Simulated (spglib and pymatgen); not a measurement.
## PbBrCl: a form to analyse

An unreduced description of a crystal follows.

```yaml
crystal:
  lattice:
    - [7.32957, 3.43416, 9.06791]
    - [-3.77105, -3.25261, -12.01301]
    - [-9.09933, 3.55003, -3.51974]
  atoms:
    - { symbol: Br, position: [0.16784, 0.97147, 0.26137] }
    - { symbol: Br, position: [0.33530, 0.63893, 0.92883] }
    - { symbol: Br, position: [0.06760, 0.42135, 0.21125] }
    - { symbol: Br, position: [0.23506, 0.08881, 0.87871] }
    - { symbol: Cl, position: [0.80444, 0.49163, 0.78153] }
    - { symbol: Cl, position: [0.16446, 0.35165, 0.64155] }
    - { symbol: Cl, position: [0.59846, 0.56865, 0.35855] }
    - { symbol: Cl, position: [0.23844, 0.70863, 0.49853] }
    - { symbol: Pb, position: [0.35579, 0.93395, 0.22385] }
    - { symbol: Pb, position: [0.35367, 0.93289, 0.72279] }
    - { symbol: Pb, position: [0.04711, 0.12633, 0.91623] }
    - { symbol: Pb, position: [0.04923, 0.12739, 0.41729] }
```

Problem. Find the space group, the conventional cell and the occupied Wyckoff positions.

Solution. Orthorhombic, point group mmm, Pearson symbol oP12; the primitive cell holds 12 atoms. Sites, in one of the equivalent choices of origin:

Space group Pnma (No. 62); a = 7.8309 Å, b = 4.6227 Å, c = 9.2962 Å, α = β = γ = 90.00°

| atom | site | symmetry | x | y | z |
|---|---|---|---|---|---|
| Pb | 4c | .m. | 0.2505 | 0.2500 | 0.4033 |
| Br | 4c | .m. | 0.0251 | 0.2500 | 0.6663 |
| Cl | 4c | .m. | 0.1415 | 0.2500 | 0.0700 |

Coordinates from mp-22997 of the Materials Project (computed, not measured). Worked out with spglib and pymatgen to 0.01 Å.
